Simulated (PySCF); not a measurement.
Gas-phase reaction: 2 SiCl3F = SiCl2F2 + SiCl4

Method: PySCF energies plus ideal-gas RRHO corrections (1 bar). † marks an energy on the PBE0/def2-TZVP geometry and frequencies; other levels use their own. MP2 and CCSD(T) freeze the core. 6-31G* has spherical d functions here. All species are closed-shell singlets. MP2 isn't extrapolated to the basis-set limit. CCSD(T) isn't extrapolated to the basis-set limit.

```tsv
level	ΔH°(298 K), kJ
CCSD(T)/def2-TZVPP†	-2
HF/6-31G*	1
M06-2X/def2-TZVP†	-2
MP2/def2-SVP†	-2
MP2/def2-TZVPP†	…
PBE/def2-SVP	1
PBE0/def2-QZVP†	-1
PBE0/def2-SVP†	…
r2SCAN/def2-TZVP†	…
ωB97X-V/def2-TZVP†	…
```

Problem. Some entries are withheld; supply them.

Solution. 
- MP2/def2-TZVPP†, ΔH°(298 K), kJ: -3
- PBE0/def2-SVP†, ΔH°(298 K), kJ: 0
- r2SCAN/def2-TZVP†, ΔH°(298 K), kJ: -1
- ωB97X-V/def2-TZVP†, ΔH°(298 K), kJ: -1
